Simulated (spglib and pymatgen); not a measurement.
```cif
data_Gd12O28Re4
_chemical_formula_sum 'Gd12 Re4 O28'
_space_group_name_H-M_alt 'Cmcm'
_space_group_IT_number 63
_space_group_name_Hall '-C 2c 2'
_cell_length_a 10.75019
_cell_length_b 7.48853
_cell_length_c 7.50183
_cell_angle_alpha 90.000
_cell_angle_beta 90.000
_cell_angle_gamma 90.000
loop_
_atom_site_label
_atom_site_type_symbol
_atom_site_symmetry_multiplicity
_atom_site_Wyckoff_symbol
_atom_site_fract_x
_atom_site_fract_y
_atom_site_fract_z
_atom_site_occupancy
Gd1 Gd 4 b 0.00000 0.50000 0.00000 1
Gd2 Gd 8 g 0.26733 0.28789 0.25000 1
Re1 Re 4 a 0.00000 0.00000 0.00000 1
O1 O 8 g 0.36723 0.02199 0.25000 1
O2 O 16 h 0.12632 0.19369 0.02958 1
O3 O 4 c 0.00000 0.04883 0.75000 1
```

**Question.** Do the factor-group analysis of the Γ-point phonons.

**Answer.** Point group mmm, 22 atoms in the primitive cell, 66 modes. Γ = 8Ag + 8B1g + 5B2g + 6B3g + 7Au + 10B1u + 12B2u + 10B3u. Acoustic: B1u + B2u + B3u. IR active: 9B1u + 11B2u + 9B3u. Raman active: 8Ag + 8B1g + 5B2g + 6B3g. Silent: 7Au. (Labels as in phonopy's character tables, standard setting.)

**Question.** Can this crystal be polar, piezoelectric or chiral, and how many independent tensor components has it?

**Answer.** 
- Point group: mmm
- Centre of inversion: yes
- Chiral (Sohncke) group: no
- Spontaneous polarisation: forbidden
- Dielectric tensor: 3 independent; non-zero ε11, ε22, ε33
- Piezoelectric tensor: all zero
- Elastic tensor: 9 independent; non-zero C11, C12, C13, C22, C23, C33, C44, C55, C66

(Cartesian frame: a along x, b in the xy plane; Voigt indices.)

Structure: Materials Project mp-31101, relaxed with DFT. By spglib and pymatgen, symprec 0.01 Å.
